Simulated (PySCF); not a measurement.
Computed IR spectrum (relative IR intensity) of a molecule CH₄O₂Si. The structure is a stationary point at PBE-D3(BJ)/def2-SVP. One conformer was computed; it need not be the lowest. Method: PBE-D3(BJ)/def2-SVP run with PySCF 2.14.0. Frequencies are harmonic and unscaled.

ν (cm⁻¹): 417 (w), 597 (m), 650 (s), 677 (m), 732 (w), 864 (vs), 902 (m), 908 (m), 1116 (vs), 1279 (w), 1761 (vs), 2178 (m), 2196 (s), 3537 (w) (against the strongest line: vs over 80 %, s over 45 %, m over 15 %, w over 4 %, vw less)

### Question
Which structure fits?
(A) C1O[SiH2]O1
(B) O=CO[SiH3]
(C) CO[Si]O
(D) O=C(O)[SiH3]

### Answer
D, O=C(O)[SiH3]
